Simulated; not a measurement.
DFT, PBE, plane waves, the program's default PAW files: Cu(111) slab of 8 layers, 1x1, N adatom, atoms displaced (Cu8N), unrelaxed, 9 atoms. Basis and mesh were picked for this test and aren't claimed converged.

```yaml
cell: 2.56, 2.56, 36.21 Å; 90, 90, 60°
distance_to_the_nearest_atom: 2.07 to 2.58 Å
task: single point
k mesh: 10×10×1
hamiltonian.xc: pbe
kind_of_files: paw
scf.occupations.method: gaussian
scf.occupations.width: 0.05 eV
scf.initial_density.chi_scale: 0.1
output.forces: true
binding of workers (--pin): off
k-point pools (--kpoint-pools): 1
memory maximum (--max-ram): 8GiB
accuracy: medium (default)
basis.precision: auto (default)
basis.xc_grid: 2 (default)
scf.eigensolver.kind: auto (default)
scf.convergence.dr2_threshold: 1e-07 (default)
scf.lower_state_search: light (default)
k-points after symmetry: 52
bands_at_the_start: 88
electrons: 157
plane waves at Γ: 4099
cutoff (eV): 420
FFT grid: 18×18×243
symmetry_operations: 1
```

One run each.

All on 4 threads. The settings tried:
- scf.mixing.algorithm = auto (default), scf.mixing.preconditioner = none
- scf.mixing.algorithm = auto (default), scf.mixing.preconditioner = auto (default)
- scf.mixing.algorithm = broyden, scf.mixing.preconditioner = auto (default)
- scf.mixing.algorithm = anderson, scf.mixing.preconditioner = auto (default)
- scf.mixing.algorithm = msr1, scf.mixing.preconditioner = auto (default)

**Question.** Name the extremes by SCF iterations: fewest, most, and any that don't converge.

**Answer.** Fewest SCF iterations: scf.mixing.algorithm = auto (default), scf.mixing.preconditioner = auto (default) (33); scf.mixing.algorithm = msr1, scf.mixing.preconditioner = auto (default) (33). Most among those that reach the base run's result: scf.mixing.algorithm = auto (default), scf.mixing.preconditioner = none (60); scf.mixing.algorithm = anderson, scf.mixing.preconditioner = auto (default) (57). All converged. In the base run the program took: scf.mixing.algorithm MSR1, scf.mixing.preconditioner LDOS, scf.eigensolver.kind band_cg, --slots 4.

| setting | SCF iterations | applications of H to a band | end |
|---|---|---|---|
| scf.mixing.algorithm = auto (default), scf.mixing.preconditioner = auto (default) | 33 | 1165988 | converged |
| scf.mixing.algorithm = msr1, scf.mixing.preconditioner = auto (default) | 33 | 1165988 | converged |
| scf.mixing.algorithm = broyden, scf.mixing.preconditioner = auto (default) | 48 | 1916144 | converged |
| scf.mixing.algorithm = anderson, scf.mixing.preconditioner = auto (default) | 57 | 2570634 | converged |
| scf.mixing.algorithm = auto (default), scf.mixing.preconditioner = none | 60 | 2313924 | converged |

18 planned settings were not run, for want of time.

Keys are those of the program.
